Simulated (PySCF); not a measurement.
Gas-phase reaction: 6 CHCl + CCl4 = 3 CH2Cl2 + 4 CCl

Method: PySCF energies (xtb for GFN2) plus ideal-gas RRHO corrections (1 bar). 'Table' is the NASA 1993 thermochemical table (part measured, part estimated). After a fit of one offset per element over all species, the range-separated, M06-2X, PBE0/def2-QZVP and CCSD(T)/def2-TZVPP enthalpies, where run, lie to one side of the table for CCl (-67 kJ/mol): a fault of the table's entry, another state or a shared error of the levels is possible; this was not checked at source. † marks an energy on the PBE0/def2-TZVP geometry and frequencies; other levels use their own. MP2 freezes the core. 6-31G* has spherical d functions here. Open shells (unrestricted): CCl (multiplicity 2); the rest are closed-shell singlets. GFN2 has no spin-polarisation term. Spin-orbit splitting is ignored; it lowers the true energy and changes the entropy of CCl. B3LYP is the form with VWN-RPA correlation. For this reaction the table lies outside the span of B3LYP, CCSD(T), M06-2X, MP2, PBE0, r2SCAN, ωB97M-V, ωB97X-V in their largest bases here; which side is off was not settled. MP2 isn't extrapolated to the basis-set limit. The table's entry may be an old estimate for CHCl, CCl (not checked at source).

```csv
level,"ΔH°(298 K), kJ"
table,-31.7
B3LYP/6-31G*,-470.1
GFN2-xTB,-110.1
HF/6-31G*,-606.8
HF/def2-TZVP†,-566.7
M06-2X/def2-TZVP†,(withheld)
MP2/def2-TZVPP†,(withheld)
PBE/def2-TZVP†,-405.5
PBE0/def2-QZVP†,(withheld)
LDA/def2-TZVP†,(withheld)
ωB97X-V/def2-TZVP†,-410.2
```

Q: Fill in the missing entries.

A: 
- M06-2X/def2-TZVP†, ΔH°(298 K), kJ: -400.8
- MP2/def2-TZVPP†, ΔH°(298 K), kJ: -411.5
- PBE0/def2-QZVP†, ΔH°(298 K), kJ: -445.4
- LDA/def2-TZVP†, ΔH°(298 K), kJ: -377.6
